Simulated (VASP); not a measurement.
# ZnH: structure and properties in VASP

Aim: relax ZnH, then compute properties on the relaxed cell. The steps: rough relaxation of the start cell, relaxing cell and atoms (vdW-DF), second relaxation, single point with fields (vdW-DF), band structure (vdW-DF), density of states (vdW-DF), electric field gradients (vdW-DF), vibrations at Γ (vdW-DF), optical spectrum (vdW-DF) and band structure (vdW-DF), changed input. The cell is generated by rule, not measured, and may not be a known phase.

Calculated with VASP 6.6.1; vdW-DF; plane waves and PAW (Zn, H); invented cell.

## 1. The structure

Before any relaxation, the start is as follows. It takes space group P3m1 (No. 156, trigonal). Conventional cell: a = 3.826 Å, b = 3.826 Å, c = 4.069 Å, α = 90.00°, β = 90.00°, γ = 120.00°. Nearest to Zn lie 3 H at 2.22 Å. Nearest to Zn lie 1 H at 1.19 Å. Nearest to H lie 1 Zn at 1.19 Å. H has 1 H at 1.43 Å and 1 Zn at 1.45 Å nearest. Farther neighbours are not listed.

As a file:

```cif
data_structure
_symmetry_space_group_name_H-M 'P 1'
_symmetry_Int_Tables_number 1
_cell_length_a 3.8256
_cell_length_b 3.8256
_cell_length_c 4.0685
_cell_angle_alpha 90.000
_cell_angle_beta 90.000
_cell_angle_gamma 120.000
_cell_volume 51.57
loop_
_atom_site_label
_atom_site_type_symbol
_atom_site_fract_x
_atom_site_fract_y
_atom_site_fract_z
_atom_site_occupancy
Zn1 Zn 0.00000 0.00000 0.16440 1
Zn2 Zn 0.33333 0.66667 0.46070 1
H3 H 0.33333 0.66667 0.75303 1
H4 H 0.33333 0.66667 0.10397 1
```

## 2. Rough relaxation of the start cell

The start is only an estimate, so a cheap relaxation brings it near a minimum before any careful run. The first vdW-DF uses revPBE exchange and tends to overestimate distances. LUSE_VDW switches on a nonlocal correlation term for dispersion.

Input file INCAR:

```
SYSTEM = ZnH
PREC = Normal
ENCUT = 400
EDIFF = 1E-05
NELM = 60
ISMEAR = 0
SIGMA = 0.05
LREAL = .FALSE.
ALGO = Fast
GGA = RE
AGGAC = 0
LUSE_VDW = .TRUE.
LASPH = .TRUE.
NBANDS = 19
LORBIT = 11
LWAVE = .FALSE.
LCHARG = .FALSE.
KPAR = 2
IBRION = 2
NSW = 40
ISIF = 3
EDIFFG = -0.04
```

Input file POSCAR:

```
ZnH
1.0
    3.8255707500      0.0000000000      0.0000000000
   -1.9127853800      3.3130414500      0.0000000000
    0.0000000000      0.0000000000      4.0685077800
Zn H
2 2
Direct
    0.0000000000      0.0000000000      0.1643967000
    0.3333333300      0.6666666700      0.4606965400
    0.3333333300      0.6666666700      0.7530271900
    0.3333333300      0.6666666700      0.1039704000
```

Input file KPOINTS:

```
Automatic mesh
0
Gamma
5 5 4
0 0 0
```

Potentials, in the order of the species: Zn and H (PBE family, release 64).

Launch:

```bash
> mpirun -np 2 vasp_std
```

Output:

```text
[banner, memory and clock lines left out]
running    2 mpi-ranks, on    1 nodes
 distrk:  each k-point on    1 cores,    2 groups
 distr:  one band on    1 cores,    1 groups

 POSCAR found type information on POSCAR ZnH
 POSCAR found :  2 types and       4 ions
|                                                                             |
|               ----> ADVICE to this user running VASP <----                  |
|                                                                             |
|     You have switched on vdW-DFT.                                           |
|     This routine was written and supplied by Jiri Klimes. We recommend      |
|     that you carefully read and cite the following publications:            |
|       J. Klimes, D.R. Bowler, A. Michelides                                 |
|          J. Phys.: Cond Matt. 22 022201 (2010)                              |
|       J. Klimes, D.R. Bowler, A. Michelides                                 |
|          Phys. Rev. B. 83, 195131 (2011)                                    |
|     and references therein.                                                 |
|                                                                             |

|                                                                             |
|               ----> ADVICE to this user running VASP <----                  |
|                                                                             |
|     You enforced a specific xc type in the INCAR file but a different       |
|     [... a line on the potential file left out ...]
|     I HOPE YOU KNOW WHAT YOU ARE DOING!                                     |
|                                                                             |

 LDA part: xc-table for (Slater+PW92), standard interpolation
 POSCAR, INCAR and KPOINTS ok, starting setup
 FFT: planning ... GRIDC
 FFT: planning ... GRID_SOFT
 FFT: planning ... GRID
 WAVECAR not read
 entering main loop
       N       E                     dE             d eps       ncg     rms          rms(c)
DAV:   1     0.121555648929E+03    0.12156E+03   -0.11040E+04   646   0.158E+03
DAV:   2     0.773145742551E+01   -0.11382E+03   -0.11057E+03   652   0.282E+02
DAV:   3     0.849097628876E+00   -0.68824E+01   -0.68626E+01   751   0.791E+01
DAV:   4     0.790681469357E+00   -0.58416E-01   -0.58405E-01   694   0.791E+00
DAV:   5     0.790539337590E+00   -0.14213E-03   -0.14213E-03   700   0.324E-01    0.988E+00
RMM:   6     0.186413992273E+01    0.10736E+01   -0.11911E+00   646   0.106E+01    0.486E+00
RMM:   7     0.210539623050E+01    0.24126E+00   -0.48171E-01   646   0.504E+00    0.863E-01
RMM:   8     0.210661426054E+01    0.12180E-02   -0.61652E-02   646   0.220E+00    0.452E-01
RMM:   9     0.210714504986E+01    0.53079E-03   -0.85402E-03   646   0.101E+00    0.167E-01
RMM:  10     0.210710088445E+01   -0.44165E-04   -0.21591E-03   646   0.495E-01    0.372E-02
RMM:  11     0.210704926494E+01   -0.51620E-04   -0.28085E-04   646   0.178E-01    0.215E-02
RMM:  12     0.210704233265E+01   -0.69323E-05   -0.45225E-05   583   0.721E-02
   1 F= 0.21070423E+01 E0= 0.21085261E+01  d E =0.210704E+01
 curvature:   0.00 expect dE= 0.000E+00 dE for cont linesearch  0.000E+00
 trial: gam= 0.00000 g(F)=  0.760E+01 g(S)=  0.448E+01 ort = 0.000E+00 (trialstep = 0.100E+01)
 search vector abs. value=  0.121E+02
 bond charge predicted
       N       E                     dE             d eps       ncg     rms          rms(c)
DAV:   1    -0.496170514257E+01   -0.70688E+01   -0.23355E+03   649   0.740E+02    0.489E+01
RMM:   2    -0.179928428023E+01    0.31624E+01   -0.20298E+02   648   0.148E+02    0.211E+01
RMM:   3     0.307621797943E+00    0.21069E+01   -0.16680E+01   646   0.417E+01    0.145E+01
RMM:   4     0.147025988980E+01    0.11626E+01   -0.23502E+00   646   0.149E+01    0.718E+00
RMM:   5     0.190739199730E+01    0.43713E+00   -0.12041E+00   646   0.108E+01    0.843E-01
RMM:   6     0.190433387624E+01   -0.30581E-02   -0.14264E-01   646   0.385E+00    0.334E-01
RMM:   7     0.190356988517E+01   -0.76399E-03   -0.19070E-02   646   0.139E+00    0.190E-01
RMM:   8     0.190297656804E+01   -0.59332E-03   -0.40416E-03   646   0.581E-01    0.634E-02
RMM:   9     0.190283614259E+01   -0.14043E-03   -0.82356E-04   646   0.296E-01    0.375E-02
RMM:  10     0.190279883308E+01   -0.37310E-04   -0.27058E-04   646   0.170E-01    0.212E-02
RMM:  11     0.190279873378E+01   -0.99296E-07   -0.41202E-05   555   0.670E-02
   2 F= 0.19027987E+01 E0= 0.19053447E+01  d E =-.204244E+00
[... from here on, the cycles between the ionic steps are left out ...]
   3 F= 0.18598815E+01 E0= 0.18626186E+01  d E =-.247161E+00
   4 F= 0.18060562E+01 E0= 0.18092018E+01  d E =-.300986E+00
   5 F= 0.10326522E+01 E0= 0.10351558E+01  d E =-.107439E+01
   6 F= 0.81537544E+00 E0= 0.81695710E+00  d E =-.129167E+01
   7 F= 0.31194348E+00 E0= 0.31350552E+00  d E =-.503432E+00
   8 F= 0.30935117E+00 E0= 0.31116047E+00  d E =-.506024E+00
   9 F= 0.30959602E+00 E0= 0.31132414E+00  d E =-.505779E+00
  10 F= 0.28546323E+00 E0= 0.28683544E+00  d E =-.241328E-01
  11 F= 0.23136731E+00 E0= 0.23273426E+00  d E =-.782287E-01
  12 F= 0.14768952E+00 E0= 0.14853804E+00  d E =-.161906E+00
  13 F= 0.19230734E+00 E0= 0.19330268E+00  d E =-.117289E+00
  14 F= 0.10322471E+00 E0= 0.10411213E+00  d E =-.206371E+00
  15 F= 0.80566547E-01 E0= 0.81465566E-01  d E =-.226582E-01
  16 F= 0.42437979E-01 E0= 0.43209291E-01  d E =-.607867E-01
  17 F= 0.62117753E-01 E0= 0.63050088E-01  d E =-.411070E-01
  18 F= 0.33128585E-01 E0= 0.33899898E-01  d E =-.700961E-01
  19 F= 0.33175601E-01 E0= 0.33946913E-01  d E =-.700491E-01
  20 F= 0.30327237E-01 E0= 0.31098550E-01  d E =-.284836E-02
  21 F= 0.27647276E-01 E0= 0.28418588E-01  d E =-.552832E-02
  22 F= 0.27714913E-01 E0= 0.28486225E-01  d E =-.546069E-02
  23 F= 0.27668282E-01 E0= 0.28439594E-01  d E =-.550732E-02
  24 F= 0.25660625E-01 E0= 0.26431937E-01  d E =-.200766E-02
  25 F= 0.22078029E-01 E0= 0.22849341E-01  d E =-.559025E-02
  26 F= 0.20052511E-01 E0= 0.20823823E-01  d E =-.202552E-02
  27 F= 0.15892079E-01 E0= 0.16663696E-01  d E =-.618595E-02
  28 F= 0.15565997E-01 E0= 0.16533432E-01  d E =-.651203E-02
  29 F= 0.14669902E-01 E0= 0.15550957E-01  d E =-.740813E-02
  30 F= 0.12701699E-01 E0= 0.13662510E-01  d E =-.196820E-02
  31 F= 0.12302195E-01 E0= 0.13270702E-01  d E =-.236771E-02
  32 F= 0.10695962E-01 E0= 0.11634002E-01  d E =-.160623E-02
  33 F= 0.82541511E-02 E0= 0.91033593E-02  d E =-.404804E-02
  34 F= 0.70848917E-02 E0= 0.79320953E-02  d E =-.116926E-02
  35 F= 0.43880550E-02 E0= 0.52343488E-02  d E =-.386610E-02
  36 F= 0.17040224E-02 E0= 0.25503069E-02  d E =-.655013E-02
  37 F= -.76159824E-03 E0= 0.84686174E-04  d E =-.246562E-02
  38 F= -.47010596E-02 E0= -.38547750E-02  d E =-.640508E-02
  39 F= -.67134739E-02 E0= -.58671891E-02  d E =-.201241E-02
 trial-energy change:   -0.002012  1 .order   -0.001798   -0.002463   -0.001134
 step:   0.8896(harm=  1.2055)  dis= 0.02392  next Energy=    -0.006933 (dE=-0.223E-02)
 bond charge predicted
       N       E                     dE             d eps       ncg     rms          rms(c)
DAV:   1    -0.740331488669E-02   -0.68935E-03   -0.22394E-01   697   0.311E+00    0.145E-01
RMM:   2    -0.715472463799E-02    0.24859E-03   -0.15543E-03   646   0.382E-01    0.701E-02
RMM:   3    -0.708886512348E-02    0.65860E-04   -0.15934E-04   646   0.105E-01    0.343E-02
RMM:   4    -0.707435096183E-02    0.14514E-04   -0.46256E-05   541   0.555E-02    0.879E-03
RMM:   5    -0.707416512932E-02    0.18583E-06   -0.64560E-06   358   0.245E-02
  40 F= -.70741651E-02 E0= -.62278802E-02  d E =-.237311E-02
 curvature:  -2.68 expect dE=-0.862E-03 dE for cont linesearch -0.126E-03
 trial: gam= 0.01896 g(F)=  0.114E-03 g(S)=  0.208E-03 ort = 0.108E-02 (trialstep = 0.698E+00)
 search vector abs. value=  0.372E-03
 reached required accuracy - stopping structural energy minimisation
```

Run time: 5.5 min. Hardware: 2 MPI ranks of AMD EPYC 7R43, shared host; peak memory 0.42 GiB; 11 min of CPU time.

The logs omit lines about the potential files and the build; timing stands in the text.

OUTCAR, selected parts (step 2):

```text
ion  position               nearest neighbor table
   1  0.000  0.000  0.164-   2 2.52   2 2.52   2 2.52
   2  0.333  0.667  0.461-   3 1.19   4 1.45   1 2.52   1 2.52   1 2.52
   3  0.333  0.667  0.753-   2 1.19
   4  0.333  0.667  0.104-   2 1.45

  LATTYP: Found a hexagonal cell.
 ALAT       =     3.8255707500
 C/A-ratio  =     1.0635034733

 Subroutine GETGRP returns: Found  6 space group operations
 (whereof  6 operations were pure point group operations)

The static configuration has the point symmetry C_3v.

 Found     17 irreducible k-points:

   k-points           NKPTS =     17   k-points in BZ     NKDIM =     17   number of bands    NBANDS=     19

   dimension x,y,z NGX =    20 NGY =   20 NGZ =   20
   dimension x,y,z NGXF=    40 NGYF=   40 NGZF=   40

   ENCUT  =  400.0 eV  29.40 Ry    5.42 a.u.   6.24  6.24  6.63*2*pi/ulx,y,z

   NELECT =      26.0000    total number of electrons

 k-points in reciprocal lattice and weights: Automatic mesh
   0.00000000  0.00000000  0.00000000       0.010
   0.20000000  0.00000000  0.00000000       0.060
   0.40000000  0.00000000  0.00000000       0.060
   0.20000000  0.20000000  0.00000000       0.060
   0.40000000  0.20000000  0.00000000       0.060
   0.00000000  0.00000000  0.25000000       0.020
   0.20000000  0.00000000  0.25000000       0.060
   0.00000000  0.20000000  0.25000000       0.060
   0.40000000  0.00000000  0.25000000       0.060
[...]
0.20000000  0.20000000  0.50000000       0.060
   0.40000000  0.20000000  0.50000000       0.060

 average (electrostatic) potential at core
       1 -40.8223       2 -41.2423       3 -38.5573       4 -38.9480

 E-fermi :  -1.0591

 k-point     1 :       0.0000    0.0000    0.0000
  band No.  band energies     occupation
    ...
      9      -8.1168      2.00000
     10      -8.1168      2.00000
     11      -7.7687      2.00000
     12      -3.7001      2.00000
     13      -1.2609      2.00000
     14       0.6947      0.00000
     15       1.8852      0.00000
     16       1.8856      0.00000
     17       4.7094      0.00000
     18       4.7098      0.00000
    ...

 k-point     2 :       0.2000    0.0000    0.0000
  band No.  band energies     occupation
    ...
      9      -8.1162      2.00000
     10      -8.1034      2.00000
     11      -7.4978      2.00000
     12      -3.6168      2.00000
     13      -2.2023      2.00000
     14       0.4841      0.00000
     15       1.1739      0.00000
     16       2.0248      0.00000
     17       4.2166      0.00000
     18       5.7739      0.00000
    ...

 k-point     3 :       0.4000    0.0000    0.0000
  band No.  band energies     occupation
    ...
      9      -8.1210      2.00000
     10      -8.0897      2.00000
     11      -6.8084      2.00000
     12      -3.9439      2.00000
     13      -3.3104      2.00000
     14       0.4656      0.00000
     15       0.7022      0.00000
     16       1.7644      0.00000
     17       3.5214      0.00000
     18       5.3021      0.00000
    ...

Total vdW correction in eV:      5.9828194

  Total       -0.0908383     -0.0908383     -0.0270677      0.0000000     -0.0000000     -0.0000000
  in kB       -1.6383308     -1.6383308     -0.4881844      0.0000000     -0.0000000     -0.0000000
  external PRESSURE =      -1.2549487 kB  Pullay stress =       0.0000000 kB

  energy-cutoff  :      400.00
  volume of cell :       88.83
      direct lattice vectors                 reciprocal lattice vectors
     4.540974353 -0.000000001 -0.000000000     0.220217055  0.127142377 -0.000000000
    -2.270487184  3.932599143  0.000000000     0.000000000  0.254284753 -0.000000000
    -0.000000000  0.000000000  4.974495392     0.000000000 -0.000000000  0.201025415

 POSITION                                       TOTAL-FORCE (eV/Angst)
 -----------------------------------------------------------------------------------
     -2.27049      3.93260      1.19694        -0.000000      0.000000      0.008009
     -0.00000      2.62173      2.06794         0.000000     -0.000000     -0.004314
     -0.00000      2.62173      3.60780         0.000000     -0.000000     -0.035566
     -0.00000      2.62173      0.49998        -0.000000      0.000000      0.031872
 -----------------------------------------------------------------------------------
    total drift:                                0.000012      0.000004     -0.010340

  FREE ENERGIE OF THE ION-ELECTRON SYSTEM (eV)
  ---------------------------------------------------
  free  energy   TOTEN  =        -0.0070741651 eV

  energy  without entropy=       -0.0053815953  energy(sigma->0) =       -0.00622788

Total vdW correction in eV:      5.9828297

 reached required accuracy - stopping structural energy minimisation

 total charge
# of ion       s       p       d       tot
------------------------------------------
    1        0.812   0.095   9.736  10.642
    2        0.690   0.467   9.704  10.861
    3        0.541   0.009   0.000   0.550
    4        0.529   0.010   0.000   0.540
--------------------------------------------------
tot          2.572   0.581  19.440  22.593

[... 3 further parts left out ...]
```

CONTCAR:

```
ZnH
   1.00000000000000
     4.5409743530355504   -0.0000000012433795   -0.0000000000000001
    -2.2704871835296019    3.9325991426629940    0.0000000000000000
    -0.0000000000000000    0.0000000000000000    4.9744953917374755
  Zn              H
     2     2
Direct
     0.0000000000000000    1.0000000000000000    0.2406151710362451
     0.3333333300000021    0.6666666699999979    0.4157085588824197
     0.3333333300000021    0.6666666699999979    0.7252586789154692
     0.3333333300000021    0.6666666699999979    0.1005084211658629
```

The k-mesh is coarse for a metal. This relaxation is a rough one on cheap settings, only to bring the start near its minimum. The PAW data sets were made with PBE, which is usual practice but a small mismatch for other functionals. After so large a change of volume the plane waves of the start cell no longer fit, so the final stress carries a basis-set error. The run keeps the 6 symmetry operations of its start, so it cannot find a distortion of lower symmetry.

Relaxation path (22 of 40):

```csv
step,energy less that of the first step (eV),largest force (eV/Å),pressure (GPa),volume (Å³)
1,0.0000,9.5537,23.42,51.57
3,-0.2472,5.7092,7.45,65.41
5,-1.0744,5.3182,7.14,57.98
7,-1.7951,0.4806,1.28,62.31
8,-1.7977,0.4177,1.89,61.62
10,-1.8216,0.4370,1.18,63.18
12,-1.9594,0.8228,-0.69,76.21
14,-2.0038,0.9207,-0.90,81.97
16,-2.0646,0.4523,-0.25,85.39
18,-2.0739,0.2696,-0.36,87.19
20,-2.0767,0.1694,-0.25,86.71
21,-2.0794,0.1938,0.07,85.87
23,-2.0794,0.1698,-0.08,85.93
25,-2.0850,0.1827,0.49,85.10
27,-2.0911,0.1159,-0.12,85.68
29,-2.0924,0.2233,-0.06,86.19
31,-2.0947,0.1493,0.12,86.50
33,-2.0988,0.1317,-0.01,87.64
34,-2.1000,0.1004,0.15,87.82
36,-2.1053,0.0991,-0.31,89.53
38,-2.1117,0.2032,-0.02,89.05
40,-2.1141,0.0356,-0.13,88.83
```

```csv
cell as run,before,after,change
a (Å),3.826,4.541,+18.7 %
b (Å),3.826,4.541,+18.7 %
c (Å),4.069,4.974,+22.3 %
volume (Å³/atom),12.89,22.21,+72.3 %
```

The atoms that moved most (Å, as changes of fractional coordinates times the final cell):

```csv
atom,dx,dy,dz,length
Zn1,0.000,0.000,0.379,0.379
Zn2,0.000,0.000,-0.224,0.224
H3,0.000,0.000,-0.138,0.138
H4,0.000,0.000,-0.017,0.017
```

Final coordinates:

```xyz
4
Lattice="4.5410 0.0000 0.0000 -2.2705 3.9326 0.0000 0.0000 0.0000 4.9745" Properties=species:S:1:pos:R:3 pbc="T T T"
Zn    0.0000    0.0000    1.1969
Zn    0.0000    2.6217    2.0679
H     0.0000    2.6217    3.6078
H     0.0000    2.6217    0.5000
```

Numbers from this step:

* electrons: 26
* bands: 19
* irreducible k-points: 17
* symmetry operations: 6
* free energy (TOTEN): -0.007074 eV
* energy at zero smearing: -0.006228 eV
* Fermi energy: -1.059 eV
* pressure: -0.1255 GPa
* metallic: yes
* SCF cycles over all ionic steps: 265

It ends with a largest force of 0.036 eV/Å and a pressure of -0.13 GPa.

(Continued in part 2 of 6.)

[Lines on the potential files, build, host, timing and source positions are cut from VASP's logs without a mark.]

[Logs are printed without paths, hosts, clocks, repeated set-up lines and the standing remarks that a program may print on its own settings, such as how far it seeks lower states.]

[Hosts, paths, dates, database ids (printed as entryN), source tags and the programs' standing remarks are cut or masked in the printed files.]

[A measured line is paired with the nearest computed mode of its activity, which favours agreement.]

[In band tables of VASP the shares of atoms and orbitals are scaled to a sum of 1 inside the atoms' spheres.]
